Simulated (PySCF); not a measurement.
Gas-phase reaction: AlCH3 + C2H6 ⇌ Al(CH3)3

Method: PySCF energies plus ideal-gas RRHO corrections (1 bar). † marks an energy on the PBE0/def2-TZVP geometry and frequencies; other levels use their own. MP2 freezes the core. 6-31G* has spherical d functions here. All species are closed-shell singlets. B3LYP is the form with VWN-RPA correlation. Methyl groups turn as free rotors in Al(CH3)3. AlCH3: computed as isolated molecules; such fragments, hydroxides, amides, oligomers or adducts are transient or little studied in the gas. MP2 isn't extrapolated to the basis-set limit; its ΔH°(298 K) is -146.9 kJ in def2-SVP and -167.0 kJ in def2-TZVPP. The harmonic model lacks anharmonicity and excited electronic states, which grow with temperature; levels with a mode under 35 cm⁻¹ are left out. Internal rotation in C2H6 is treated as a harmonic vibration of one conformer, which makes the entropy rough.

ΔH° and ΔS° at 298 K: B3LYP/6-31G* -125 kJ, -120 J/K; B3LYP/def2-TZVP† -141 kJ, -120 J/K; HF/6-31G* -114 kJ, -121 J/K; HF/def2-TZVP† -127 kJ, -120 J/K; MP2/def2-SVP† -147 kJ, -120 J/K; PBE/def2-SVP -147 kJ, -119 J/K.

Problem. With the heat capacities included, give log10 K (1 bar) at 500, 800, 1200, 1800, 2500 K from B3LYP/6-31G*, B3LYP/def2-TZVP†, HF/6-31G*, HF/def2-TZVP†, MP2/def2-SVP†, PBE/def2-SVP.

Solution. 
```tsv
T (K)	B3LYP/6-31G*	B3LYP/def2-TZVP†	HF/6-31G*	HF/def2-TZVP†	MP2/def2-SVP†	PBE/def2-SVP
500	6.9	8.6	5.6	7.1	9.2	9.2
800	2.1	3.2	1.3	2.2	3.6	3.6
1200	-0.5	0.3	-1.0	-0.4	0.5	0.5
1800	-2.1	-1.6	-2.5	-2.0	-1.5	-1.4
2500	-3.0	-2.7	-3.3	-3.0	-2.5	-2.5
```
